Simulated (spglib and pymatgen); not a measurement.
```cif
data_H2Br2Ca2
_chemical_formula_sum 'Ca2 H2 Br2'
_space_group_name_H-M_alt 'P4/nmm :1'
_space_group_IT_number 129
_space_group_name_Hall 'P 4ab 2ab -1ab'
_cell_length_a 3.83729
_cell_length_b 3.83729
_cell_length_c 8.27881
_cell_angle_alpha 90.000
_cell_angle_beta 90.000
_cell_angle_gamma 90.000
loop_
_space_group_symop_operation_xyz
  'x, y, z'
  '-y+1/2, x+1/2, z'
  '-x, -y, z'
  'y+1/2, -x+1/2, z'
  'x+1/2, -y+1/2, -z'
  '-y, -x, -z'
  '-x+1/2, y+1/2, -z'
  'y, x, -z'
  '-x+1/2, -y+1/2, -z'
  'y, -x, -z'
  'x+1/2, y+1/2, -z'
  '-y, x, -z'
  '-x, y, z'
  'y+1/2, x+1/2, z'
  'x, -y, z'
  '-y+1/2, -x+1/2, z'
loop_
_atom_site_label
_atom_site_type_symbol
_atom_site_symmetry_multiplicity
_atom_site_Wyckoff_symbol
_atom_site_fract_x
_atom_site_fract_y
_atom_site_fract_z
_atom_site_occupancy
Ca1 Ca 2 c 0.00000 0.50000 0.15678 1
H1 H 2 a 0.00000 0.00000 0.00000 1
Br1 Br 2 c 0.50000 0.00000 0.31916 1
```

Question: What layers does a cut along (110) meet, and what is the surface unit cell?

Answer: Surface mesh 5.427 Å × 8.279 Å, angle 90.0°, area 44.93 Å². The stacking repeats (up to a lateral shift) every 2.713 Å. Layers (atoms within 0.1 Å grouped), per mesh:

```
layer  height (Å)    atoms  gap to next (Å)
-----  ----------  -------  ---------------
1            0.00  Br2 Ca2             1.36
2            1.36       H2             1.36
```

The structure is the DFT-relaxed one (GGA, GGA+U or r2SCAN) of Materials Project entry mp-24422. (spglib and pymatgen; tolerance 0.01 Å.)
